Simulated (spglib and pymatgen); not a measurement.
## P$_{7}$Pb in P2₁/c

Space group P2₁/c (No. 14); a = 9.753 Å, b = 6.879 Å, c = 12.714 Å, α = γ = 90.00°, β = 122.68°

| atom | site | symmetry | x | y | z |
|---|---|---|---|---|---|
| P | 4e | 1 | 0.0864 | 0.1216 | 0.1390 |
| P | 4e | 1 | 0.0999 | 0.0833 | 0.4122 |
| P | 4e | 1 | 0.1374 | 0.4300 | 0.1995 |
| P | 4e | 1 | 0.2352 | 0.5702 | 0.0974 |
| P | 4e | 1 | 0.4493 | 0.0848 | 0.4130 |
| P | 4e | 1 | 0.4600 | 0.4023 | 0.1789 |
| P | 4e | 1 | 0.7951 | 0.4504 | 0.1885 |
| Pb | 4e | 1 | 0.3017 | 0.0185 | 0.0622 |

Question: Generate every atomic position in the conventional cell.

Answer: 32 atoms, in fractional coordinates:

```json
[
 {"atom": "P", "x": "0.0864", "y": "0.1216", "z": "0.1390"},
 {"atom": "P", "x": "0.0864", "y": "0.3784", "z": "0.6390"},
 {"atom": "P", "x": "0.9136", "y": "0.6216", "z": "0.3610"},
 {"atom": "P", "x": "0.9136", "y": "0.8784", "z": "0.8610"},
 {"atom": "P", "x": "0.0999", "y": "0.0833", "z": "0.4122"},
 {"atom": "P", "x": "0.0999", "y": "0.4167", "z": "0.9122"},
 {"atom": "P", "x": "0.9001", "y": "0.5833", "z": "0.0878"},
 {"atom": "P", "x": "0.9001", "y": "0.9167", "z": "0.5878"},
 {"atom": "P", "x": "0.1374", "y": "0.0700", "z": "0.6995"},
 {"atom": "P", "x": "0.1374", "y": "0.4300", "z": "0.1995"},
 {"atom": "P", "x": "0.8626", "y": "0.5700", "z": "0.8005"},
 {"atom": "P", "x": "0.8626", "y": "0.9300", "z": "0.3005"},
 {"atom": "P", "x": "0.2352", "y": "0.5702", "z": "0.0974"},
 {"atom": "P", "x": "0.2352", "y": "0.9298", "z": "0.5974"},
 {"atom": "P", "x": "0.7648", "y": "0.0702", "z": "0.4026"},
 {"atom": "P", "x": "0.7648", "y": "0.4298", "z": "0.9026"},
 {"atom": "P", "x": "0.4493", "y": "0.0848", "z": "0.4130"},
 {"atom": "P", "x": "0.4493", "y": "0.4152", "z": "0.9130"},
 {"atom": "P", "x": "0.5507", "y": "0.5848", "z": "0.0870"},
 {"atom": "P", "x": "0.5507", "y": "0.9152", "z": "0.5870"},
 {"atom": "P", "x": "0.4600", "y": "0.0977", "z": "0.6789"},
 {"atom": "P", "x": "0.4600", "y": "0.4023", "z": "0.1789"},
 {"atom": "P", "x": "0.5400", "y": "0.5977", "z": "0.8211"},
 {"atom": "P", "x": "0.5400", "y": "0.9023", "z": "0.3211"},
 {"atom": "P", "x": "0.2049", "y": "0.5496", "z": "0.8115"},
 {"atom": "P", "x": "0.2049", "y": "0.9504", "z": "0.3115"},
 {"atom": "P", "x": "0.7951", "y": "0.0496", "z": "0.6885"},
 {"atom": "P", "x": "0.7951", "y": "0.4504", "z": "0.1885"},
 {"atom": "Pb", "x": "0.3017", "y": "0.0185", "z": "0.0622"},
 {"atom": "Pb", "x": "0.3017", "y": "0.4815", "z": "0.5622"},
 {"atom": "Pb", "x": "0.6983", "y": "0.5185", "z": "0.4378"},
 {"atom": "Pb", "x": "0.6983", "y": "0.9815", "z": "0.9378"}
]
```

Coordinates from mp-1201560 of the Materials Project (computed, not measured). (spglib and pymatgen; tolerance 0.01 Å.)
